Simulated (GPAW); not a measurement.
Input and output of a self-consistent single point for SiO2 (P4_2/mnm, 6 atoms in the cell) (GPAW).

Computed with PBEsol, GPAW PAW datasets PBEsol (made by gpaw-setup) (plane waves; GPAW 25.7.0).

```
SiO2
1.0
    4.29286     0.00000     0.00000
    0.00000     4.29286     0.00000
    0.00000     0.00000     2.73147
Si O
2 4
Direct
  0.50000   0.50000   0.50000
  0.00000   0.00000   0.00000
  0.69316   0.69316   0.00000
  0.30684   0.30684   0.00000
  0.80684   0.19316   0.50000
  0.19316   0.80684   0.50000
```

Reference input (self-consistent single point, DFT PBE, plane waves, GPAW PAW datasets PBE (gpaw-data 1.0.1)): mode = pw; ecut = 900 eV; xc = PBE; kpts = 8 8 12; mesh shift (steps) = 0 0 0; occupations.name = fermi-dirac; occupations.width = 0 eV; nbands = -6; convergence.density = 1e-05 e/electron; convergence.bands = -4; symmetry.symmorphic = false; symmetry.tolerance = 0.0005. This run's input differs from it in these lines:

```diff
@@ -17,3 +17,3 @@
 calc = GPAW(mode=PW(900),
-            xc='PBE',
+            xc='PBEsol',
             kpts={'size': (8, 8, 12), 'gamma': True},
```

Its files differ too (potentials: GPAW PAW datasets PBEsol (made by gpaw-setup)).

The program printed (abridged):

```
     iter     time        total  log10-change:
                         energy   eigst   dens
iter:   1 --:--:--   -53.174035   +0.43
iter:   2 --:--:--   -52.222022   -0.59  -0.79
iter:   3 --:--:--   -49.406659   -0.44  -0.84
iter:   4 --:--:--   -49.480600   -0.97  -1.18
iter:   5 --:--:--   -49.403214   -1.35  -1.35
iter:   6 --:--:--   -49.387591   -2.56  -2.00
iter:   7 --:--:--   -49.393655c  -2.84  -2.66
iter:   8 --:--:--   -49.386871c  -3.14  -2.24
iter:   9 --:--:--   -49.386900c  -4.34  -3.42
iter:  10 --:--:--   -49.387042c  -4.54  -3.25
iter:  11 --:--:--   -49.386883c  -4.42  -3.05
   [... 2 lines left out ...]
iter:  14 --:--:--   -49.386873c  -6.34  -4.29
iter:  15 --:--:--   -49.386873c  -6.69  -4.39
iter:  16 --:--:--   -49.386873c  -7.35  -4.46
iter:  17 --:--:--   -49.386873c  -7.08  -4.35
iter:  18 --:--:--   -49.386873c  -8.31c -5.24c
Converged after 18 iterations.

Dipole moment: (-0.000000, -0.000000, -0.000000) |e|*Ang

Energy contributions relative to reference atoms: (reference = -23879.261166)

Kinetic:        +28.212696
Potential:      -26.246077
External:        +0.000000
XC:             -52.215609
Entropy (-ST):   +0.000000
Local:           +0.862118
SIC:             +0.000000
--------------------------
Free energy:    -49.386873
Extrapolated:   -49.386873

Showing only first 2 kpts
 Kpt  Band  Eigenvalues  Occupancy
  0    14      6.73645    2.00000
  0    15      7.54458    2.00000
  0    16     11.85214    0.00000
  0    17     13.78061    0.00000

  1    14      6.67701    2.00000
  1    15      7.47273    2.00000
  1    16     12.23156    0.00000
  1    17     14.25348    0.00000

Fermi level: 9.69836

Gap: 4.308 eV
Transition (v -> c):
   [... lines left out ...]
  0 Si    0.00000    0.00000    0.00000
  1 Si    0.00000   -0.00000    0.00000
  2 O    -0.15884   -0.15884    0.00000
  3 O     0.15884    0.15884    0.00000
  4 O     0.15884   -0.15884    0.00000
  5 O    -0.15884    0.15884    0.00000

Stress tensor:
     0.084782    -0.000000     0.000000
    -0.000000     0.084782     0.000000
     0.000000     0.000000     0.098091
Stress (GPa, Voigt): [13.5835 13.5835 15.7159  0.      0.     -0.    ]
```

The run converged in 18 iterations. GPAW prints stress with tension positive. Against the reference run the largest force goes from 0.193 to 0.225 eV/Å and the gap on the mesh goes from 4.356 to 4.308 eV.

At such cutoffs GPAW's stress carries a finite-basis (Pulay) error, which enters relaxed cells too; its log prints stress with tension positive.

The starting cell comes from a database of computed structures (which also holds hypothetical and non-ambient phases and stackings), without a prior relaxation at this level. Its lattice was rescaled by a random factor within 2.5 % of one.

Cost on one core of a shared machine: roughly 3 min.
